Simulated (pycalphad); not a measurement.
All values are pycalphad results on the COST 507 light-alloy database (1999) (1 atm), not direct measurements. These are 1990s assessments: newer ones move some temperatures and phases. Phase fractions are per mole of atoms.

Task: Give the equilibrium state of Cu-43.9Mg (at.%) at 247 °C.

Result: LAVES_C15, fraction 0.688, with 33.6 Mg at.%; CUMG2, fraction 0.312, with 66.7 Mg at.%.

Task: Give the equilibrium state of Cu-43.9Mg (at.%) at 647 °C.

Result: LAVES_C15, fraction 0.506, with 34.9 Mg at.%; liquid, fraction 0.494, with 53.1 Mg at.%.

Database names, with the compositions (at.%) that they take in these runs: LAVES_C15: Cu 64-67 Mg 33-36; CUMG2: Mg 67 Cu 33.
